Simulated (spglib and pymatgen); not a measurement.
The cell below is in an arbitrary setting: basis, origin, orientation and order of atoms are not standard.

```
CELL_PARAMETERS angstrom
     -3.19096     5.52690    -5.23225
     -3.19096     5.52690     0.00000
      3.19096     5.52690     0.00000
ATOMIC_POSITIONS crystal
  Cd 0.98739 0.41615 0.11005
  Cd 0.48739 0.58282 0.77672
  Sc 0.48739 0.07984 0.78268
  Sc 0.98739 0.91914 0.61303
  Sc 0.48739 0.58878 0.27373
  Sc 0.48739 0.07984 0.27373
  Sc 0.98739 0.41019 0.61303
  Sc 0.98739 0.91914 0.10408
```

Task: What is the symmetry of this crystal? Give space group, standard cell and sites.

Result: Hexagonal, point group 6/mmm, Pearson symbol hP8; the primitive cell holds 8 atoms. Sites, in one of the equivalent choices of origin:

Space group P6₃/mmc (No. 194); a = 6.3819 Å, b = 6.3819 Å, c = 5.2322 Å, α = 90.00°, β = 90.00°, γ = 120.00°

```csv
atom,site,symmetry,x,y,z
Sc,6h,mm2,0.1696,0.3393,0.2500
Cd,2d,-6m2,0.6667,0.3333,0.2500
```

Structure: Materials Project mp-972876, relaxed with DFT. (spglib and pymatgen; tolerance 0.01 Å.)
